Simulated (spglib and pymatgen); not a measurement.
```
CELL_PARAMETERS angstrom
      0.00000     4.96009     4.96009
      4.96009     0.00000     4.96009
      4.96009     4.96009     0.00000
ATOMIC_POSITIONS crystal
  Y  0.12500 0.62500 0.12500
  Y  0.12500 0.12500 0.12500
  Y  0.62500 0.12500 0.12500
  Y  0.12500 0.12500 0.62500
  Ge 0.62500 0.62500 0.62500
  Ge 0.12500 0.62500 0.62500
  Ge 0.62500 0.62500 0.12500
  Ge 0.62500 0.12500 0.62500
  O  0.29842 0.70158 0.70158
  O  0.95158 0.54842 0.95158
  O  0.70158 0.29842 0.29842
  O  0.54842 0.95158 0.54842
  O  0.70158 0.29842 0.70158
  O  0.95158 0.95158 0.54842
  O  0.29842 0.70158 0.29842
  O  0.54842 0.54842 0.95158
  O  0.70158 0.70158 0.29842
  O  0.54842 0.95158 0.95158
  O  0.29842 0.29842 0.70158
  O  0.95158 0.54842 0.54842
  O  0.00000 0.00000 0.00000
  O  0.25000 0.25000 0.25000
```

Q: Give the reciprocal lattice vectors (with 2π) and the volume of the Brillouin zone.

A: rows in 1/Å:
```
-0.6334   0.6334   0.6334
 0.6334  -0.6334   0.6334
 0.6334   0.6334  -0.6334
```

Zone volume 1.016 Å⁻³.

Q: Reduce the Γ-centred 4×4×4 Monkhorst–Pack mesh by symmetry and time reversal: how many points are left?

A: 8 of 64.

The structure is the DFT-relaxed one (GGA, GGA+U or r2SCAN) of Materials Project entry mp-769396. (spglib and pymatgen; tolerance 0.01 Å.)
